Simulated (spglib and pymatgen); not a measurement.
**Ba(MgPb)2 structure problem**

```cif
data_Ba2Mg4Pb4
_chemical_formula_sum 'Ba2 Mg4 Pb4'
_space_group_name_H-M_alt 'P4/nmm :1'
_space_group_IT_number 129
_space_group_name_Hall 'P 4ab 2ab -1ab'
_cell_length_a 4.97817
_cell_length_b 4.97817
_cell_length_c 12.31707
_cell_angle_alpha 90.000
_cell_angle_beta 90.000
_cell_angle_gamma 90.000
loop_
_space_group_symop_operation_xyz
  'x, y, z'
  '-y+1/2, x+1/2, z'
  '-x, -y, z'
  'y+1/2, -x+1/2, z'
  'x+1/2, -y+1/2, -z'
  '-y, -x, -z'
  '-x+1/2, y+1/2, -z'
  'y, x, -z'
  '-x+1/2, -y+1/2, -z'
  'y, -x, -z'
  'x+1/2, y+1/2, -z'
  '-y, x, -z'
  '-x, y, z'
  'y+1/2, x+1/2, z'
  'x, -y, z'
  '-y+1/2, -x+1/2, z'
loop_
_atom_site_label
_atom_site_type_symbol
_atom_site_symmetry_multiplicity
_atom_site_Wyckoff_symbol
_atom_site_fract_x
_atom_site_fract_y
_atom_site_fract_z
_atom_site_occupancy
Ba1 Ba 2 c 0.50000 0.00000 0.24946 1
Mg1 Mg 2 c 0.00000 0.50000 0.36452 1
Mg2 Mg 2 a 0.00000 0.00000 0.00000 1
Pb1 Pb 2 b 0.50000 0.50000 0.50000 1
Pb2 Pb 2 c 0.00000 0.50000 0.13365 1
```

**Question.** Compute the powder pattern for neutron radiation (λ = 1.5401 Å).

**Answer.** Simulated powder pattern, neutron, λ = 1.5401 Å (kinematic, ideal powder, no thermal factors, coherent scattering alone; the 30 strongest lines at most, above 1 %, up to 2θ = 90°):

```tsv
2θ (°)	I/Imax (%)	hkl
14.37	14	(002)
19.21	17	(101)
26.30	12	(111)
28.14	42	(103)
29.19	100	(112)
36.04	87	(200)
38.81	74	(114)
40.82	38	(105)
46.34	34	(213)
51.47	17	(116)
51.89	46	(220)
55.58	45	(215)
58.19	14	(206)
60.02	17	(008)
60.07	11	(303)
60.65	56	(312)
66.65	61	(314)
68.05	17	(305)
70.38	11	(226)
72.04	51	(208)
72.09	17	(323)
76.11	19	(316)
76.45	26	(400)
79.49	27	(325)
82.96	31	(1 1 10)
83.29	44	(228)
83.33	15	(413)
83.84	19	(332)
87.54	46	(420)
89.22	22	(334)
```

Structure: Materials Project mp-20452, relaxed with DFT. Worked out with spglib and pymatgen to 0.01 Å.
